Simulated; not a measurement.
## A series of runs on TeO₂ (R-3m, 3 atoms in the cell)

```xyz
3
Lattice="1.5983 0.9228 4.8456 -1.5983 0.9228 4.8456 0.0000 -1.8456 4.8456" Properties=species:S:1:pos:R:3 pbc="T T T"
Te     0.0000     0.0000     0.0000
O      0.0000     0.0000     3.6633
O      0.0000     0.0000    10.8735
```

Base run A: PBE, harder PAW files (source: dft) run with an electronic-structure code, self-consistent single point.

Its settings: basis.ecutwfc = 930 eV; kpoints.mp_grid.grid = 12 12 12; hamiltonian.xc = pbe; hamiltonian.pseudopotentials = {kind: paw, source: dft}; scf.occupations.method = cold; scf.occupations.width = 0.05 eV.

The starting cell was generated: these elements placed on a structure prototype, without a prior relaxation; it need not be a known phase or ordering of this composition. Its lattice was rescaled by a random factor within 2.5 % of one. In the base run, with a pressure of about 18 GPa the cell is away from its equilibrium volume at this level. The program's pressure includes its estimate of the finite-basis (Pulay) stress. The run gives no clean gap (levels at the Fermi energy touch, overlap or are partly filled at this smearing), which alone does not show that the compound is a metal.

ΔF is the free energy per atom less that of run A. 

Run A gave: pressure (GPa) 17.69; largest force (eV/Å) 0.088; iterations 7.

Runs:
- B: scf.mixing.algorithm, scf.mixing.beta = broyden, 0.02
- C: scf.mixing.algorithm, scf.mixing.beta = broyden, 0.05
- D: scf.mixing.algorithm, scf.mixing.beta = broyden, 0.1
- E: scf.mixing.algorithm, scf.mixing.beta = broyden, 0.2
- F: scf.mixing.algorithm, scf.mixing.beta = broyden, 0.3
- G: scf.mixing.algorithm, scf.mixing.beta = broyden, 0.5
- H: scf.mixing.algorithm, scf.mixing.beta = broyden, 0.7
- I: scf.mixing.algorithm, scf.mixing.beta = broyden, 0.9
- J: scf.mixing.algorithm, scf.mixing.beta = broyden, 1

### Question
Which runs reach the base run's state, and which is quickest in iterations?

### Answer
Runs B, C, D, E, F, G, H, I, J gave the same state as A (within 1 meV/atom). The fewest iterations to that state were 7 (A, H, I, J); the most were 15.

```tsv
run	ΔF (meV/atom)	pressure (GPa)	largest force (eV/Å)	iterations
A	0.00	17.69	0.088	7
B	0.00	17.69	0.088	15
C	0.00	17.69	0.088	12
D	0.00	17.69	0.088	11
E	0.00	17.69	0.088	13
F	0.00	17.69	0.088	9
G	0.00	17.69	0.088	8
H	0.00	17.69	0.088	7
I	0.00	17.69	0.088	7
J	0.00	17.69	0.088	7
```

Keys are those of the program.
